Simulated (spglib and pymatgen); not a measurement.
**Rb(GePt)4 in I4**

Space group I4 (No. 79); a = b = 8.709 Å, c = 4.773 Å, α = β = γ = 90.00°

```
atom  site  symmetry       x       y       z
----  ----  --------  ------  ------  ------
Rb      2a       4..  0.0000  0.0000  0.7015
Ge      8c         1  0.3826  0.1195  0.4998
Pt      8c         1  0.1753  0.3290  0.4998
```

Question: Can this crystal be polar, piezoelectric or chiral, and how many independent tensor components has it?

Answer: 
```
Property                                                                                         Result
------------------------  -----------------------------------------------------------------------------
Point group                                                                                           4
Centre of inversion                                                                                  no
Chiral (Sohncke) group                                                                              yes
Spontaneous polarisation                                                          allowed, components z
Dielectric tensor                                                 2 independent; non-zero ε11, ε22, ε33
Piezoelectric tensor                          4 independent; non-zero d14, d15, d24, d25, d31, d32, d33
Elastic tensor            7 independent; non-zero C11, C12, C13, C16, C22, C23, C26, C33, C44, C55, C66
```

(Cartesian frame: a along x, b in the xy plane; Voigt indices.)

Structure: Materials Project mp-1219661, relaxed with DFT. (spglib and pymatgen; tolerance 0.01 Å.)
